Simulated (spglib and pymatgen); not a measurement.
**Tm$_{6}$ReO$_{12}$: one structure**

Space group R-3, hexagonal axes (No. 148); a = b = 9.616 Å, c = 9.127 Å, α = β = 90.00°, γ = 120.00°

```json
[
 {"atom": "Tm", "site": "18f", "symmetry": "1", "x": "0.1202", "y": "0.4136", "z": "0.0237"},
 {"atom": "Re", "site": "3a", "symmetry": "-3.", "x": "0.0000", "y": "0.0000", "z": "0.0000"},
 {"atom": "O", "site": "18f", "symmetry": "1", "x": "0.1906", "y": "0.2217", "z": "0.3989"},
 {"atom": "O", "site": "18f", "symmetry": "1", "x": "0.1864", "y": "0.0355", "z": "0.1125"}
]
```

### Question
Compute the powder pattern for Cu Kα radiation (λ = 1.54184 Å).

### Answer
Simulated powder pattern, Cu Kα, λ = 1.54184 Å (kinematic, ideal powder, no thermal factors, no anomalous dispersion; the 30 strongest lines at most, above 1 %, up to 2θ = 90°):

```json
[
 {"2θ (°)": "22.21", "d (Å)": "4.002", "I/Imax (%)": "5.4", "hkl": "(0 1 -1 2)"},
 {"2θ (°)": "23.48", "d (Å)": "3.788", "I/Imax (%)": "3.5", "hkl": "(0 2 -2 1)"},
 {"2θ (°)": "29.36", "d (Å)": "3.042", "I/Imax (%)": "31", "hkl": "(0003)"},
 {"2θ (°)": "30.03", "d (Å)": "2.976", "I/Imax (%)": "100", "hkl": "(3 -1 -2 1)"},
 {"2θ (°)": "34.62", "d (Å)": "2.591", "I/Imax (%)": "48", "hkl": "(1 2 -3 2)+(3 -2 -1 2)"},
 {"2θ (°)": "34.90", "d (Å)": "2.571", "I/Imax (%)": "5.4", "hkl": "(1 1 -2 3)+(2 -1 -1 3)"},
 {"2θ (°)": "40.28", "d (Å)": "2.239", "I/Imax (%)": "2.4", "hkl": "(4 -3 -1 1)+(1 3 -4 1)"},
 {"2θ (°)": "44.17", "d (Å)": "2.051", "I/Imax (%)": "4.1", "hkl": "(3 0 -3 3)+(0 3 -3 3)"},
 {"2θ (°)": "44.64", "d (Å)": "2.030", "I/Imax (%)": "2.3", "hkl": "(4 0 -4 1)"},
 {"2θ (°)": "45.32", "d (Å)": "2.001", "I/Imax (%)": "3.1", "hkl": "(0 2 -2 4)"},
 {"2θ (°)": "49.33", "d (Å)": "1.847", "I/Imax (%)": "25", "hkl": "(3 -1 -2 4)+(2 1 -3 4)"},
 {"2θ (°)": "50.20", "d (Å)": "1.817", "I/Imax (%)": "27", "hkl": "(4 1 -5 0)+(1 4 -5 0)"},
 {"2θ (°)": "51.23", "d (Å)": "1.783", "I/Imax (%)": "2.0", "hkl": "(0 1 -1 5)"},
 {"2θ (°)": "51.88", "d (Å)": "1.762", "I/Imax (%)": "5.5", "hkl": "(2 3 -5 2)+(5 -3 -2 2)"},
 {"2θ (°)": "56.71", "d (Å)": "1.623", "I/Imax (%)": "2.9", "hkl": "(4 -3 -1 4)+(1 3 -4 4)"},
 {"2θ (°)": "58.44", "d (Å)": "1.579", "I/Imax (%)": "11", "hkl": "(1 2 -3 5)+(3 -2 -1 5)"},
 {"2θ (°)": "59.23", "d (Å)": "1.560", "I/Imax (%)": "24", "hkl": "(5 -4 -1 3)+(4 1 -5 3)"},
 {"2θ (°)": "59.62", "d (Å)": "1.551", "I/Imax (%)": "13", "hkl": "(2 4 -6 1)+(6 -4 -2 1)"},
 {"2θ (°)": "60.17", "d (Å)": "1.538", "I/Imax (%)": "2.5", "hkl": "(4 0 -4 4)"},
 {"2θ (°)": "62.42", "d (Å)": "1.488", "I/Imax (%)": "10", "hkl": "(6 -2 -4 2)+(4 2 -6 2)"},
 {"2θ (°)": "62.97", "d (Å)": "1.476", "I/Imax (%)": "2.2", "hkl": "(6 -1 -5 1)+(5 1 -6 1)"},
 {"2θ (°)": "64.22", "d (Å)": "1.450", "I/Imax (%)": "2.8", "hkl": "(2 -1 -1 6)+(1 1 -2 6)"},
 {"2θ (°)": "71.48", "d (Å)": "1.320", "I/Imax (%)": "3.4", "hkl": "(2 3 -5 5)+(5 -3 -2 5)"},
 {"2θ (°)": "73.04", "d (Å)": "1.296", "I/Imax (%)": "6.2", "hkl": "(2 4 -6 4)+(6 -4 -2 4)"},
 {"2θ (°)": "78.28", "d (Å)": "1.221", "I/Imax (%)": "2.5", "hkl": "(5 2 -7 3)+(2 5 -7 3)"},
 {"2θ (°)": "79.58", "d (Å)": "1.205", "I/Imax (%)": "3.0", "hkl": "(3 -1 -2 7)+(2 1 -3 7)"},
 {"2θ (°)": "80.60", "d (Å)": "1.192", "I/Imax (%)": "4.1", "hkl": "(6 -2 -4 5)+(4 2 -6 5)"},
 {"2θ (°)": "81.61", "d (Å)": "1.180", "I/Imax (%)": "9.1", "hkl": "(8 -5 -3 1)+(7 0 -7 1)"},
 {"2θ (°)": "82.74", "d (Å)": "1.166", "I/Imax (%)": "5.7", "hkl": "(5 -4 -1 6)+(4 1 -5 6)"},
 {"2θ (°)": "84.09", "d (Å)": "1.151", "I/Imax (%)": "6.4", "hkl": "(0 7 -7 2)+(5 3 -8 2)"}
]
```

Structure: Materials Project mp-10342, relaxed with DFT. By spglib and pymatgen, symprec 0.01 Å.
